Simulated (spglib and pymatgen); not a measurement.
Space group P4₂/nmc, origin choice 1 (No. 137); a = b = 8.3268 Å, c = 11.7358 Å, α = β = γ = 90.00°

```json
[
 {"atom": "Zn", "site": "8g", "symmetry": ".m.", "x": "0.2220", "y": "0.0000", "z": "0.1100"},
 {"atom": "Zn", "site": "8g", "symmetry": ".m.", "x": "0.2804", "y": "0.0000", "z": "0.3862"},
 {"atom": "Zn", "site": "8g", "symmetry": ".m.", "x": "0.0000", "y": "0.2468", "z": "0.3538"},
 {"atom": "As", "site": "4c", "symmetry": "2mm.", "x": "0.0000", "y": "0.0000", "z": "0.2468"},
 {"atom": "As", "site": "4d", "symmetry": "2mm.", "x": "0.5000", "y": "0.0000", "z": "0.2463"},
 {"atom": "As", "site": "8f", "symmetry": "..2", "x": "0.2523", "y": "0.2523", "z": "0.0000"}
]
```

### Question
List the strongest reflections for neutron radiation (λ = 1.5401 Å).

### Answer
Simulated powder pattern, neutron, λ = 1.5401 Å (kinematic, ideal powder, no thermal factors, coherent scattering alone; the 30 strongest lines at most, above 1 %, up to 2θ = 90°):

```csv
2θ (°),d (Å),I/Imax (%),hkl
22.64,3.924,2.9,(201)
25.06,3.549,4.7,(211)
26.22,3.396,55,(202)
28.35,3.144,7.5,(212)
31.34,2.851,12,(203)
33.18,2.697,4.7,(213)
35.75,2.509,6.4,(302)
39.78,2.264,2.7,(303)
43.42,2.082,53,(400)
43.50,2.078,100,(224)
51.43,1.775,34,(422)
51.57,1.770,17,(206)
54.52,1.681,6.3,(423)
57.46,1.602,6.2,(432)+(502)
59.36,1.555,10,(207)
60.31,1.533,4.4,(521)
62.00,1.495,7.6,(522)
63.09,1.472,26,(440)
63.33,1.467,11,(008)
64.76,1.438,2.8,(523)
69.53,1.351,9.7,(602)
69.64,1.349,19,(426)
76.35,1.246,11,(427)
78.81,1.213,4.3,(526)
79.74,1.201,66,(624)
79.91,1.199,29,(408)
82.68,1.166,3.7,(702)
85.63,1.133,16,(642)
85.74,1.132,10,(606)
85.96,1.130,7.7,(2 0 10)
```

Structure: Materials Project mp-15700, relaxed with DFT. Worked out with spglib and pymatgen to 0.01 Å.
